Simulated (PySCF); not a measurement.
Gas-phase reaction: 2 GeH3Cl = GeH2 + GeH4 + 2 Cl

Energies from PySCF, thermal terms from the rigid-rotor harmonic-oscillator model, ideal gas at 1 bar. † marks an energy on the PBE0/def2-TZVP geometry and frequencies. MP2 and CCSD(T) freeze the core. Open shells (unrestricted): Cl (multiplicity 2, electronic degeneracy 6); the rest are closed-shell singlets. Spin-orbit splitting is ignored; it lowers the true energy and changes the entropy of Cl. Ge: all electrons, no relativistic terms. GeH2: computed as isolated molecules; such fragments, hydroxides, amides, oligomers or adducts are transient or little studied in the gas. MP2 isn't extrapolated to the basis-set limit; its ΔH°(298 K) is 685.4 kJ in def2-SVP and 746.2 kJ in def2-TZVPP. CCSD(T) isn't extrapolated to the basis-set limit; its ΔH°(298 K) is 642.5 kJ in def2-SVP and 695.5 kJ in def2-TZVPP. The harmonic model lacks anharmonicity and excited electronic states, which grow with temperature; levels with a mode under 35 cm⁻¹ are left out.

ΔH° and ΔS° at 298 K: CCSD(T)/def2-TZVPP† 696 kJ, 246 J/K; MP2/def2-SVP† 685 kJ, 246 J/K; MP2/def2-TZVPP† 746 kJ, 246 J/K; PBE/def2-TZVP† 715 kJ, 246 J/K; r2SCAN/def2-TZVP† 730 kJ, 246 J/K.

Task: With the heat capacities included, give log10 K (1 bar) at 500, 800, 1400, 1600, 1800 K from CCSD(T)/def2-TZVPP†, MP2/def2-SVP†, MP2/def2-TZVPP†, PBE/def2-TZVP†, r2SCAN/def2-TZVP†.

Result: 
```tsv
T (K)	CCSD(T)/def2-TZVPP†	MP2/def2-SVP†	MP2/def2-TZVPP†	PBE/def2-TZVP†	r2SCAN/def2-TZVP†
500	-59.7	-58.7	-65.0	-61.7	-63.3
800	-32.5	-31.8	-35.8	-33.7	-34.7
1400	-13.0	-12.6	-14.9	-13.7	-14.3
1600	-9.8	-9.4	-11.4	-10.4	-10.9
1800	-7.3	-7.0	-8.7	-7.8	-8.3
```
